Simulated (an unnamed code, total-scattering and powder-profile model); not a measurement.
## Two scans of BaNiI6

Space group R-3m (no. 166), a = 10.6723 Å, c = 8.4436 Å.

| site | atom | x | y | z |
| --- | --- | --- | --- | --- |
| 3b | Ba | 0 | 0 | 1/2 |
| 18h | I | 0.2166 | 0.4331 | 0.4932 |
| 3a | Ni | 0 | 0 | 0 |

A made-up structure: cell and coordinates come from a PBEsol relaxation of a made-up starting structure.

Simulated profile: kinematic lines, pseudo-Voigt shape with a Gaussian part from the instrument and a Lorentzian part 0.9λ/(D cos θ) + 4ε tan θ from the sample; no absorption or asymmetry.

Set-up: Cu Kα1+Kα2 X-rays, λ = 1.5406 Å (Kα1); 5° to 55° in steps of 0.01°; instrument width H² = U tan²θ + V tan θ + W with U = 0.0174, V = -0.00747, W = 0.00884 deg²; strongest peak 100000 counts, Poisson noise, background 1 % of it at low angle.

Reference scan (large, strain-free, randomly oriented crystallites), peaks as picked:

```csv
2θ (°),height,FWHM (°)
14.202,2.3,0.102
16.611,19.1,0.103
21.919,23.2,0.113
27.621,100.0,0.126
28.623,0.7,0.119
28.966,5.2,0.130
31.774,28.8,0.136
33.266,92.0,0.140
33.567,9.6,0.129
36.608,7.2,0.149
40.443,8.2,0.160
43.517,9.5,0.112
43.986,2.6,0.134
44.672,11.8,0.107
44.784,6.0,0.038
44.903,4.0,0.044
46.882,2.0,0.105
47.307,0.9,0.103
50.483,32.5,0.109
50.615,16.2,0.047
51.324,23.6,0.102
51.460,12.0,0.050
54.118,13.4,0.102
54.264,6.7,0.058
```

Second sample, same set-up:

```csv
2θ (°),height,FWHM (°)
14.207,2.0,0.287
16.614,16.8,0.302
21.923,21.7,0.308
27.632,100.0,0.322
28.976,6.8,0.225
31.792,30.7,0.297
33.290,97.8,0.353
36.624,7.6,0.328
40.467,8.8,0.346
43.549,10.5,0.298
44.711,13.9,0.470
46.912,2.5,0.436
50.514,35.3,0.397
51.351,25.6,0.305
54.144,13.7,0.384
```

Picked widths are read at half the prominence, so those of peaks with close neighbours or at the end of the range are artefacts.

With this source every line has a Kα2 partner of half the height 0.285° tan θ higher; where the pair is resolved both are picked and the widths read narrow. Widths of the Kα1 components of isolated lines, as a doublet fit would give them without noise (reference, second sample): 110 0.090° and 0.296°, 021 0.090° and 0.298°, 211 0.090° and 0.301°, 003 0.090° and 0.303°, 131 0.091° and 0.307°, 401 0.092° and 0.311°, 502 0.098° and 0.328°.

**Question.** What is different about the second sample, and by how much?

The peaks are wider. Take the Kα1 widths H, against H₀ of the reference:

| hkl | 2θ (°) | H (°) | H₀ (°) | β cos θ (10⁻³) | 4 sin θ |
| --- | --- | --- | --- | --- | --- |
| 110 | 16.60 | 0.296 | 0.090 | 4.644 | 0.577 |
| 021 | 21.91 | 0.298 | 0.090 | 4.644 | 0.760 |
| 211 | 27.61 | 0.301 | 0.090 | 4.644 | 0.955 |
| 003 | 31.77 | 0.303 | 0.090 | 4.644 | 1.095 |
| 131 | 36.61 | 0.307 | 0.091 | 4.644 | 1.256 |
| 401 | 40.44 | 0.311 | 0.092 | 4.643 | 1.383 |
| 502 | 54.12 | 0.328 | 0.098 | 4.643 | 1.820 |

With β = H − H₀²/H in radians, a Williamson–Hall line β cos θ = 0.9λ/D + 4ε sin θ has intercept 4.644×10⁻³ and slope -0.001×10⁻³, so D ≈ 30 nm and no strain shows.

The simulation used crystallites of 30 nm.

Run time: 2 min on 4 threads of Intel Xeon Platinum 8488C (Sapphire Rapids), shared host (unnamed code, cell relaxation, PBEsol, spin-polarised, BaNiI6, 8 atoms, k-mesh 4×4×4, cutoff 420 eV).

[Logs are printed without paths, hosts, clocks, repeated set-up lines and the standing remarks that a program may print on its own settings, such as how far it seeks lower states.]

[A formula made up here can match a known compound.]
